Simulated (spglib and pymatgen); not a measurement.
## Er(NiGe)2: a form to analyse

A powder of Er(NiGe)2 is tetragonal.

Simulated powder pattern, Cu Kα1, λ = 1.54056 Å (kinematic, ideal powder, no thermal factors, no anomalous dispersion; the 18 strongest lines at most, above 1 %, up to 2θ = 90°):

| 2θ (°) | I/Imax (%) |
|---|---|
| 23.98 | 13 |
| 31.49 | 31 |
| 35.65 | 99 |
| 36.66 | 100 |
| 37.08 | 6.3 |
| 45.14 | 65 |
| 49.42 | 5.7 |
| 52.38 | 29 |
| 58.80 | 47 |
| 59.79 | 6.0 |
| 65.74 | 21 |
| 66.56 | 20 |
| 71.59 | 23 |
| 74.72 | 5.6 |
| 77.09 | 11 |
| 77.70 | 21 |
| 78.98 | 5.9 |
| 88.78 | 6.7 |

Assign Miller indices and find the cell.

Centring I, a = b = 4.014 Å, c = 9.690 Å, α = β = γ = 90.00°. Lines: 23.98° (101), 31.49° (110), 35.65° (103), 36.66° (112), 37.08° (004), 45.14° (200), 49.42° (114), 52.38° (105), 58.80° (213), 59.79° (204), 65.74° (220), 66.56° (116), 71.59° (215), 74.72° (310), 77.09° (303), 77.70° (312), 78.98° (008), 88.78° (305). The structure behind the pattern has space group I4/mmm (No. 139); the lines alone need not fix it.

Coordinates from mp-4865 of the Materials Project (computed, not measured). Analysis: spglib and pymatgen, 0.01 Å.
